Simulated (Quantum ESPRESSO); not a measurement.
Field gradients of Cs2KYBr6 from PBE PAW (JTH datasets; density from pw.x of a modified build of Quantum ESPRESSO, gradients reconstructed from it by a script), 20 Ha, k-mesh 4×4×4 through Γ:

```xyz
10
Lattice="0.0000 5.9698 5.9698 5.9698 0.0000 5.9698 5.9698 5.9698 0.0000" Properties=species:S:1:pos:R:3 pbc="T T T"
K      5.9698     5.9698     5.9698
Cs     8.9547     8.9547     8.9547
Cs     2.9849     2.9849     2.9849
Y      0.0000     0.0000     0.0000
Br     2.7997     5.9698     5.9698
Br     9.1398     5.9698     5.9698
Br     5.9698     2.7997     5.9698
Br     5.9698     9.1398     5.9698
Br     5.9698     5.9698     2.7997
Br     5.9698     5.9698     9.1398
```
The geometry is a computed Materials Project entry, not a measured one. It is Cs2KYBr6 in Fm-3m; whether this form has been observed was not checked. Stability against distortions was not tested. The run has no spin polarisation.

Vzz is the sum of three terms, each taken along its main axis: the smooth valence density, the ions (nucleus and frozen core) with the augmentation charges of all other spheres, and the all-electron minus smooth density in the atom's own sphere. The split hangs on the datasets.  Cores are frozen. Against all-electron runs on small test molecules, this scheme's |Vzz| missed by −5 % on Br.

```json
[
 {"site": "Br (atoms 5, 6, 7, 8, 9, 10)", "smooth valence density": "-0.193", "ions and other spheres": "0.213", "own sphere": "…", "Vzz (a.u.)": "…"}
]
```

Problem. Fill in the missing entries.

Solution. 
- Br (atoms 5, 6, 7, 8, 9, 10), own sphere: 0.823
- Br (atoms 5, 6, 7, 8, 9, 10), Vzz (a.u.): 0.844
